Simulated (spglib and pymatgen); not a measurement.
```yaml
crystal:
  lattice:
    - [4.90716, -3.84882, 0.00000]
    - [4.90716, 3.84882, 0.00000]
    - [0.00000, 0.00000, 7.75003]
  atoms:
    - { symbol: Fe, position: [0.80680, 0.19320, 0.31221] }
    - { symbol: Fe, position: [0.19320, 0.80680, 0.68779] }
    - { symbol: Fe, position: [0.69320, 0.30680, 0.81221] }
    - { symbol: Fe, position: [0.30680, 0.69320, 0.18779] }
    - { symbol: Fe, position: [0.71702, 0.71702, 0.00000] }
    - { symbol: Fe, position: [0.28298, 0.28298, 0.00000] }
    - { symbol: Fe, position: [0.78298, 0.78298, 0.50000] }
    - { symbol: Fe, position: [0.21702, 0.21702, 0.50000] }
    - { symbol: Si, position: [0.58229, 0.67103, 0.72706] }
    - { symbol: Si, position: [0.41771, 0.32897, 0.27294] }
    - { symbol: Si, position: [0.91771, 0.82897, 0.22706] }
    - { symbol: Si, position: [0.08229, 0.17103, 0.77294] }
    - { symbol: Si, position: [0.67103, 0.58229, 0.27294] }
    - { symbol: Si, position: [0.32897, 0.41771, 0.72706] }
    - { symbol: Si, position: [0.82897, 0.91771, 0.77294] }
    - { symbol: Si, position: [0.17103, 0.08229, 0.22706] }
    - { symbol: Si, position: [0.85476, 0.40156, 0.54936] }
    - { symbol: Si, position: [0.14524, 0.59844, 0.45064] }
    - { symbol: Si, position: [0.64524, 0.09844, 0.04936] }
    - { symbol: Si, position: [0.35476, 0.90156, 0.95064] }
    - { symbol: Si, position: [0.40156, 0.85476, 0.45064] }
    - { symbol: Si, position: [0.59844, 0.14524, 0.54936] }
    - { symbol: Si, position: [0.09844, 0.64524, 0.95064] }
    - { symbol: Si, position: [0.90156, 0.35476, 0.04936] }
```

Task: Give the reciprocal lattice vectors (with 2π) and the volume of the Brillouin zone.

Result: rows in 1/Å:
```
 0.6402  -0.8162   0.0000
 0.6402   0.8162   0.0000
 0.0000   0.0000   0.8107
```

Zone volume 0.8473 Å⁻³.

Task: How many irreducible k-points remain of a Γ-centred 4×4×3 mesh, with time reversal?

Result: 14 of 48.

Coordinates from mp-1714 of the Materials Project (computed, not measured). Worked out with spglib and pymatgen to 0.01 Å.
